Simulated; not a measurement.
## Lattice dynamics of Sc2NF2 monolayer

How does Sc2NF2 monolayer vibrate, and is this structure a minimum?

Calculated with an electronic-structure code; DFT LDA, scalar-relativistic, plane waves, PAW.

This is a report of a sequence of runs, with most program output left out.

### 1. The structure

The cell holds 5 atoms: 1 N, 2 Sc and 2 F. Cell: a = 3.350 Å, b = 3.350 Å, c = 20.000 Å, α = 90.0°, β = 90.0°, γ = 120.0°. Vacuum lies along c.

### 2. Coarse relaxation

A rough relaxation comes first, because large forces or stress need no tight tolerances yet.

The program solves this slab on a cell height of its own, 33.2 Å, in place of the one typed.

The input, input.yaml:

```yaml
crystal:
  lattice:
    - [3.35, 0.0, 0.0]
    - [-1.675, 2.90119, 0.0]
    - [0.0, 0.0, 20.0]
  atoms:
    - { symbol: "N", position: [0.0, 0.0, 0.5] }
    - { symbol: Sc, position: [0.333333, 0.666667, 0.56] }
    - { symbol: Sc, position: [0.666667, 0.333333, 0.44] }
    - { symbol: F, position: [0.666667, 0.333333, 0.6175] }
    - { symbol: F, position: [0.333333, 0.666667, 0.3825] }
  periodic: [true, true, false]
kpoints:
  mp_grid: { grid: [9, 9, 1] }
hamiltonian:
  xc: lda
scf:
  occupations: { method: gaussian, width: 0.1 }
output:
  forces: true
  stress: true
  eigenvalues: true
relax:
  adjacent_minimum: "off"
  f_tol: 0.05
  max_steps: 80
  cell: { stress_2d_tol: 0.02 }
```

On the command line:

```
dft run input.yaml --threads 8 --pin off --max-ram 14336MiB --backend cpu --events-out ev --progress --plain --runs-dir out
```

Elapsed: 13 s, on 8 threads of Arm Neoverse V1, shared host; peak memory 0.83 GiB; 86 s of CPU time.

This run has no spin polarisation although its electron count is odd.

Step by step:

```csv
step,energy less that of the first step (eV),largest force component (eV/Å),volume (Å³)
1,0.0000,0.6635,322.67
2,-0.6048,0.3139,291.99
3,-0.6678,0.1916,278.60
4,-0.6711,0.0366,280.99
5,-0.6709,0.0274,281.23
6,-0.6712,0.0003,281.07
7*,-0.6540,0.0022,281.07
8,-0.6556,0.0004,279.99
9*,-0.6544,0.0005,279.99
```

Relaxation steps marked * repeat the geometry before them on a plane-wave basis chosen anew for their cell, so energy and pressure can jump there.

Forces are held to the 12 operations that the run works with; a distortion that breaks them can't arise in this run.

| cell as run | before | after | change |
| --- | --- | --- | --- |
| a (Å) | 3.350 | 3.121 | -6.8 % |
| b (Å) | 3.350 | 3.121 | -6.8 % |

The atoms that moved most (Å, along periodic axes as changes of fractional coordinates times the final cell, across vacuum about the mean position):

```
atom     dx     dy      dz  length
  F4  0.000  0.000   0.020   0.020
  F5  0.000  0.000  -0.020   0.020
 Sc2  0.000  0.000   0.009   0.009
 Sc3  0.000  0.000  -0.009   0.009
```

Final coordinates:

```
N Sc F
1.0
     3.12060    0.00000    0.00000
    -1.56030    2.70252    0.00000
     0.00000    0.00000   33.20000
N Sc F
1 2 2
Direct
  0.00000 0.00000 0.30120
  0.33333 0.66667 0.33762
  0.66667 0.33333 0.26479
  0.66667 0.33333 0.37259
  0.33333 0.66667 0.22982
```

Numbers from this step:

| Item | Value |
| --- | --- |
| gap on the k-mesh | 0 eV |
| area per atom | 1.687 Å² |

The relaxation ends with a largest force component of 4.7e-4 eV/Å.

### 3. Relaxation

The cell and atoms are relaxed, since residual forces and stress would shift the frequencies.

The input, input.yaml:

```yaml
crystal:
  lattice:
    - [3.1205961165, 0.0, 0.0]
    - [-1.5602980583, 2.7025155119, 0.0]
    - [0.0, 0.0, 33.2]
  atoms:
    - { symbol: "N", position: [0.0, 0.0, 0.3012048193] }
    - { symbol: Sc, position: [0.3333333333, 0.6666666667, 0.3376152215] }
    - { symbol: Sc, position: [0.6666666667, 0.3333333333, 0.264794417] }
    - { symbol: F, position: [0.6666666667, 0.3333333333, 0.3725885211] }
    - { symbol: F, position: [0.3333333333, 0.6666666667, 0.2298211175] }
  periodic: [true, true, false]
kpoints:
  mp_grid: { grid: [15, 15, 1] }
hamiltonian:
  xc: lda
scf:
  occupations: { method: gaussian, width: 0.1 }
output:
  forces: true
  stress: true
  eigenvalues: true
  write_density: true
  write_potential: true
  elf: true
  volumetric_format: npy
relax:
  adjacent_minimum: "off"
  f_tol: 0.005
  max_steps: 80
  cell: { stress_2d_tol: 0.02 }
```

The job ended after 7.3 s (8 threads; peak memory 0.89 GiB; 53 s of CPU time).

Little changed from the start: no atom moved by 0.005 Å and no cell edge by 0.1 %.

This step gave:

* area per atom: 1.686 Å²

Electrostatic potential energy in the ac plane at fractional y = 0.333, with atoms of Sc and F within 0.2 Å of it. With pseudopotentials it is smooth inside the atoms' cores, unlike the true potential.

Values in eV, 24 rows by 16 columns, each cell a mean:
```
  0   0   0   0   0   0   0   0   0   0   0   0   0   0   0   0
  0   0   0   0   0   0   0   0   0   0   0   0   0   0   0   0
  0   0   0   0   0   0   0   0   0   0   0   0   0   0   0   0
  0   0   0   0   0   0   0   0   0   0   0   0   0   0   0   0
  0   0   0   0   0   0   0   0   0   0   0   0   0   0   0   0
  0   0   0   0   0   0   0   0   0   0   0   0   0   0   0   0
  0   0   0   0   0   0   0   0   0   0   0   0   0   0   0   0
  0   0   0   0   0   0   0   0   0   0   0   0   0   0   0   0
  0   0   0   0   0   0   0   0   0   0   0   0   0   0   0   0
  0   0   0   0   0   0   0   0   0   0   0   0   0   0   0   0
  0   0   0   0   0   0   0   0   0   0   0   0   0   0   0   0
  0   0   0   0   0   0   0   0   0   0   0   0   0   0   0   0
  0   0   0   0   0   0   0   0   0   0   0   0   0   0   0   0
  0   0   0   0   0   0   0   0   0   0   0   0   0   0   0   0
 -1  -1  -2  -2  -1  -1  -1  -4  -9 -12 -13 -14 -13 -11  -6  -1
-10 -12 -14 -14 -13 -11  -9  -9 -13 -14 -15 -15 -15 -13 -10  -8
 -7  -8  -9  -9  -8  -7  -6  -6  -7  -7  -8  -8  -7  -7  -6  -6
-11  -7  -5  -5  -6  -9 -15 -23 -25 -25 -26 -26 -25 -25 -24 -18
 -4  -3  -3  -3  -3  -4  -5  -6  -8 -10 -11 -11 -10  -9  -7  -5
  0   0   0   0   0   0   0   0   0   0   0   0   0   0   0   0
  0   0   0   0   0   0   0   0   0   0   0   0   0   0   0   0
  0   0   0   0   0   0   0   0   0   0   0   0   0   0   0   0
  0   0   0   0   0   0   0   0   0   0   0   0   0   0   0   0
  0   0   0   0   0   0   0   0   0   0   0   0   0   0   0   0
```
Columns run along a (3.1 Å; values clipped at the 3rd and 97th percentile), rows up along c (33.2 Å). Atoms in or near the plane, at fractional coordinates: Sc at (0.67, 0.26), F at (0.67, 0.37).

Valence density in the ac plane at fractional y = 0.333, with atoms of Sc and F within 0.2 Å of it. It is the smooth field of the valence electrons, not physical close to the nuclei.

Ten steps, logarithmic in the rise over the least value, from '0' (0.00 × 1e0 e/Å³) to '9' (5.50 × 1e0 e/Å³), each cell a mean:
```
0000000000000000
0000000000000000
0000000000000000
0000000000000000
0000000000000000
0000000000000000
0000000000000000
0000000000000000
0000000000000000
0000000000000000
0000000000000000
0000000000000000
0000000000000000
0000000000000000
2100112468998753
3344433468898654
4455443333333333
3333334689999875
3334332234444322
0000000000000000
0000000000000000
0000000000000000
0000000000000000
0000000000000000
```
Columns run along a (3.1 Å), rows up along c (33.2 Å). Atoms in or near the plane, at fractional coordinates: Sc at (0.67, 0.26), F at (0.67, 0.37).

ELF in the ac plane at fractional y = 0.333, with atoms of Sc and F within 0.2 Å of it. It is the smooth field of the valence electrons, not physical close to the nuclei.

Ten even steps from '_' (0.00) to '@' (0.66), each cell a mean:
```
________________________________
________________________________
________________________________
________________________________
________________________________
________________________________
________________________________
________________________________
________________________________
________________________________
________________________________
________________________________
________________________________
________________________________
--..______::++%%@@@@@@@@@@@@%%**
::..::::::::--++**##########++--
++**####****==--::::::::::::--==
..::====--..::##@@@@##**%%@@%%==
==**####**++--....::::--::....::
__........______________________
________________________________
________________________________
________________________________
________________________________
```
Columns run along a (3.1 Å), rows up along c (33.2 Å). Atoms in or near the plane, at fractional coordinates: Sc at (0.67, 0.26), F at (0.67, 0.37).

### 4. Relaxing to small forces for the phonons

Phonons need a cell at rest on their own settings, so the relaxation is repeated with tight tolerances on forces and stress, using the mesh and the filling of the phonon run that follows.

The input, input.yaml:

```yaml
crystal:
  lattice:
    - [3.1201585127, 0.0, 0.0]
    - [-1.5600792564, 2.7021365358, 0.0]
    - [0.0, 0.0, 33.2]
  atoms:
    - { symbol: "N", position: [0.0, 0.0, 0.3012048193] }
    - { symbol: Sc, position: [0.3333333333, 0.6666666667, 0.3376209043] }
    - { symbol: Sc, position: [0.6666666667, 0.3333333333, 0.2647887342] }
    - { symbol: F, position: [0.6666666667, 0.3333333333, 0.3726043856] }
    - { symbol: F, position: [0.3333333333, 0.6666666667, 0.229805253] }
  periodic: [true, true, false]
kpoints:
  mp_grid: { grid: [18, 18, 1] }
hamiltonian:
  xc: lda
scf:
  occupations: { method: methfessel_paxton, width: 0.15 }
output:
  forces: true
  stress: true
  eigenvalues: true
  write_density: true
  write_potential: true
  elf: true
  volumetric_format: npy
relax:
  adjacent_minimum: "off"
  f_tol: 0.001
  max_steps: 60
  cell: { stress_2d_tol: 0.002 }
```

Run time: 13 s. Hardware: 8 threads; peak memory 0.9 GiB; 94 s of CPU time.

Little changed from the start: no atom moved by 0.005 Å and no cell edge by 0.1 %.

ELF in the ac plane at fractional y = 0.333, with atoms of Sc and F within 0.2 Å of it. It is the smooth field of the valence electrons, not physical close to the nuclei.

Ten even steps from '_' (0.00) to '@' (0.66), each cell a mean:
```
________________________________
________________________________
________________________________
________________________________
________________________________
________________________________
________________________________
________________________________
________________________________
________________________________
________________________________
________________________________
________________________________
________________________________
--..______::++%%@@@@@@@@@@@@%%**
::..::::::::--++**##########++--
++**####****==--::::::::::::--==
..::====--..::##@@@@##**%%@@%%==
==**####**++::....::::--::....::
__........______________________
________________________________
________________________________
________________________________
________________________________
```
Columns run along a (3.1 Å), rows up along c (33.2 Å). Atoms in or near the plane, at fractional coordinates: Sc at (0.67, 0.26), F at (0.67, 0.37).

Electrostatic potential energy in the ac plane at fractional y = 0.333, with atoms of Sc and F within 0.2 Å of it. With pseudopotentials it is smooth inside the atoms' cores, unlike the true potential.

Ten even steps from '0' (-26 eV) to '9' (0 eV), each cell a mean:
```
9999999999999999
9999999999999999
9999999999999999
9999999999999999
9999999999999999
9999999999999999
9999999999999999
9999999999999999
9999999999999999
9999999999999999
9999999999999999
9999999999999999
9999999999999999
9999999999999999
9999999865445579
6544456654444467
7666677777667777
5778763100000002
8888888766556678
9999999999999999
9999999999999999
9999999999999999
9999999999999999
9999999999999999
```
Columns run along a (3.1 Å; values clipped at the 3rd and 97th percentile), rows up along c (33.2 Å). Atoms in or near the plane, at fractional coordinates: Sc at (0.67, 0.26), F at (0.67, 0.37).

Valence density in the ac plane at fractional y = 0.333, with atoms of Sc and F within 0.2 Å of it. It is the smooth field of the valence electrons, not physical close to the nuclei.

Values in units of 1e0 e/Å³, 24 rows by 16 columns, each cell a mean:
```
0.0 0.0 0.0 0.0 0.0 0.0 0.0 0.0 0.0 0.0 0.0 0.0 0.0 0.0 0.0 0.0
0.0 0.0 0.0 0.0 0.0 0.0 0.0 0.0 0.0 0.0 0.0 0.0 0.0 0.0 0.0 0.0
0.0 0.0 0.0 0.0 0.0 0.0 0.0 0.0 0.0 0.0 0.0 0.0 0.0 0.0 0.0 0.0
0.0 0.0 0.0 0.0 0.0 0.0 0.0 0.0 0.0 0.0 0.0 0.0 0.0 0.0 0.0 0.0
0.0 0.0 0.0 0.0 0.0 0.0 0.0 0.0 0.0 0.0 0.0 0.0 0.0 0.0 0.0 0.0
0.0 0.0 0.0 0.0 0.0 0.0 0.0 0.0 0.0 0.0 0.0 0.0 0.0 0.0 0.0 0.0
0.0 0.0 0.0 0.0 0.0 0.0 0.0 0.0 0.0 0.0 0.0 0.0 0.0 0.0 0.0 0.0
0.0 0.0 0.0 0.0 0.0 0.0 0.0 0.0 0.0 0.0 0.0 0.0 0.0 0.0 0.0 0.0
0.0 0.0 0.0 0.0 0.0 0.0 0.0 0.0 0.0 0.0 0.0 0.0 0.0 0.0 0.0 0.0
0.0 0.0 0.0 0.0 0.0 0.0 0.0 0.0 0.0 0.0 0.0 0.0 0.0 0.0 0.0 0.0
0.0 0.0 0.0 0.0 0.0 0.0 0.0 0.0 0.0 0.0 0.0 0.0 0.0 0.0 0.0 0.0
0.0 0.0 0.0 0.0 0.0 0.0 0.0 0.0 0.0 0.0 0.0 0.0 0.0 0.0 0.0 0.0
0.0 0.0 0.0 0.0 0.0 0.0 0.0 0.0 0.0 0.0 0.0 0.0 0.0 0.0 0.0 0.0
0.0 0.0 0.0 0.0 0.0 0.0 0.0 0.0 0.0 0.0 0.0 0.0 0.0 0.0 0.0 0.0
0.1 0.0 0.0 0.0 0.0 0.1 0.2 0.4 1.0 2.3 3.7 3.9 2.8 1.4 0.5 0.2
0.3 0.3 0.4 0.4 0.3 0.3 0.3 0.5 1.0 2.2 3.4 3.6 2.6 1.3 0.6 0.3
0.4 0.5 0.5 0.5 0.5 0.4 0.3 0.2 0.2 0.2 0.2 0.2 0.2 0.2 0.2 0.3
0.3 0.2 0.2 0.2 0.2 0.3 0.4 1.1 2.7 4.4 5.4 5.5 4.8 3.2 1.6 0.6
0.2 0.2 0.3 0.3 0.3 0.2 0.2 0.2 0.2 0.3 0.4 0.5 0.4 0.2 0.2 0.1
0.0 0.0 0.0 0.0 0.0 0.0 0.0 0.0 0.0 0.0 0.0 0.0 0.0 0.0 0.0 0.0
0.0 0.0 0.0 0.0 0.0 0.0 0.0 0.0 0.0 0.0 0.0 0.0 0.0 0.0 0.0 0.0
0.0 0.0 0.0 0.0 0.0 0.0 0.0 0.0 0.0 0.0 0.0 0.0 0.0 0.0 0.0 0.0
0.0 0.0 0.0 0.0 0.0 0.0 0.0 0.0 0.0 0.0 0.0 0.0 0.0 0.0 0.0 0.0
0.0 0.0 0.0 0.0 0.0 0.0 0.0 0.0 0.0 0.0 0.0 0.0 0.0 0.0 0.0 0.0
```
Columns run along a (3.1 Å), rows up along c (33.2 Å). Atoms in or near the plane, at fractional coordinates: Sc at (0.67, 0.26), F at (0.67, 0.37).

The largest force component left is 0.13 meV/Å, within the tolerances set.

### 5. Modes at Γ

The zone centre comes first: it holds the modes that light can see, as far as symmetry allows. No field response is asked, since the mesh shows no gap.

The input, input.yaml:

```yaml
crystal:
  lattice:
    - [3.1204070706, 0.0, 0.0]
    - [-1.5602035353, 2.7023517933, 0.0]
    - [0.0, 0.0, 33.2]
  atoms:
    - { symbol: "N", position: [0.0, 0.0, 0.3012048193] }
    - { symbol: Sc, position: [0.3333333333, 0.6666666667, 0.3376102695] }
    - { symbol: Sc, position: [0.6666666667, 0.3333333333, 0.264799369] }
    - { symbol: F, position: [0.6666666667, 0.3333333333, 0.3725874263] }
    - { symbol: F, position: [0.3333333333, 0.6666666667, 0.2298222123] }
  periodic: [true, true, false]
kpoints:
  mp_grid: { grid: [18, 18, 1] }
hamiltonian:
  xc: lda
scf:
  occupations: { method: methfessel_paxton, width: 0.15 }
output:
  eigenvalues: true
phonons:
  method: dfpt
```

It took 2.2 min on 8 threads; peak memory 2.5 GiB; 17 min of CPU time.

Numbers from this step:

| Item | Value |
| --- | --- |
| sum-rule residual before enforcement | 8.98e-5 eV/Å² |
| point group | -3m |
| highest optical mode at the zone centre (no LO-TO term) | 591.4 cm⁻¹ |
| lowest optical zone-centre mode | 182.3 cm⁻¹ |

Patterns of degenerate modes are one choice out of their space. Modes at Γ, with each element's share of the kinetic energy:

| mode | frequency (cm⁻¹) | symmetry | N % | Sc % | F % |
| --- | --- | --- | --- | --- | --- |
| 1 | 0.0 | acoustic | 10 | 63 | 27 |
| 2 | 0.0 | acoustic | 10 | 63 | 27 |
| 3 | 0.0 | acoustic | 10 | 63 | 27 |
| 4 | 182.3 | Eg | 0 | 54 | 46 |
| 5 | 182.3 | Eg | 0 | 54 | 46 |
| 6 | 276.4 | A1g | 0 | 41 | 59 |
| 7 | 310.1 | Eu | 3 | 24 | 73 |
| 8 | 310.1 | Eu | 3 | 24 | 73 |
| 9 | 311.0 | Eg | 0 | 46 | 54 |
| 10 | 311.0 | Eg | 0 | 46 | 54 |
| 11 | 449.8 | A2u | 18 | 14 | 68 |
| 12 | 515.9 | A1g | 0 | 59 | 41 |
| 13 | 549.7 | Eu | 87 | 13 | 0 |
| 14 | 549.7 | Eu | 87 | 13 | 0 |
| 15 | 591.4 | A2u | 72 | 23 | 5 |

Displacements in mode 5 (182.3 cm⁻¹), the largest set to 1:
```
N1   0.00  0.00  0.00
Sc2  0.06 -0.70  0.00
Sc3 -0.06  0.70  0.00
F4   0.08 -1.00  0.00
F5  -0.08  1.00  0.00
```

Displacements in mode 9 (311.0 cm⁻¹), the largest set to 1:
```
N1   0.00  0.00  0.00
Sc2  0.15  0.60  0.00
Sc3 -0.15 -0.60  0.00
F4  -0.25 -1.00  0.00
F5   0.25  1.00  0.00
```

Before it was imposed, the acoustic sum rule was missed by 9.0e-5 eV/Å². Small misses are needed for a sound result but don't prove that mesh and cutoff are converged. The lowest optical mode is real, 182 cm⁻¹.

(Part 1 of 2 ends here.)

[Logs are printed without paths, hosts, clocks, repeated set-up lines and the standing remarks that a program may print on its own settings, such as how far it seeks lower states.]

[Hosts, paths, dates, database ids (printed as entryN), source tags and the programs' standing remarks are cut or masked in the printed files.]
